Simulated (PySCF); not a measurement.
Gas-phase reaction: (CH3)2NH + 2 HNC → 2 CH2NH + CH3CN

Method: PySCF energies (xtb for GFN2) plus ideal-gas RRHO corrections (1 bar). † marks an energy on the PBE0/def2-TZVP geometry and frequencies; other levels use their own. MP2 freezes the core. 6-31G* has spherical d functions here. All species are closed-shell singlets. B3LYP is the form with VWN-RPA correlation. CH2NH: computed as isolated molecules; such fragments, hydroxides, amides, oligomers or adducts are transient or little studied in the gas. MP2 isn't extrapolated to the basis-set limit.

| level | ΔH°(298 K), kJ |
|---|---|
| B3LYP/6-31G* | -140 |
| GFN2-xTB | ___ |
| HF/def2-TZVP† | ___ |
| MP2/def2-TZVPP† | -121 |
| PBE/def2-TZVP† | -140 |
| r2SCAN/def2-TZVP† | -128 |
| LDA/def2-TZVP† | ___ |

Task: Fill in the missing entries.

Result: 
- GFN2-xTB, ΔH°(298 K), kJ: -163
- HF/def2-TZVP†, ΔH°(298 K), kJ: -83
- LDA/def2-TZVP†, ΔH°(298 K), kJ: -128
